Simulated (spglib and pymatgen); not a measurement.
Consider the following.

```
Tm3(In2Co)2
1.0
    7.80596     0.00000     0.00000
   -3.90298     6.76016     0.00000
    0.00000     0.00000     3.56235
Tm In Co
3 4 2
Direct
  0.96079   0.58287   0.50000
  0.62208   0.03921   0.50000
  0.41713   0.37792   0.50000
  0.74280   0.74455   0.00000
  0.00175   0.25720   0.00000
  0.25545   0.99825   0.00000
  0.33333   0.66667   0.00000
  0.00000   0.00000   0.50000
  0.66667   0.33333   0.00000
```

### Question
What is the symmetry of this crystal? Give space group, standard cell and sites.

### Answer
Hexagonal, point group -6, Pearson symbol hP9; the primitive cell holds 9 atoms. Sites, in one of the equivalent choices of origin:

Space group P-6 (No. 174); a = b = 7.806 Å, c = 3.562 Å, α = β = 90.00°, γ = 120.00°

```
atom  site  symmetry       x       y       z
----  ----  --------  ------  ------  ------
Tm      3k       m..  0.6221  0.0392  0.5000
In      3j       m..  0.0018  0.2572  0.0000
In      1c      -6..  0.3333  0.6667  0.0000
Co      1b      -6..  0.0000  0.0000  0.5000
Co      1e      -6..  0.6667  0.3333  0.0000
```

Coordinates from mp-1206804 of the Materials Project (computed, not measured). (spglib and pymatgen; tolerance 0.01 Å.)
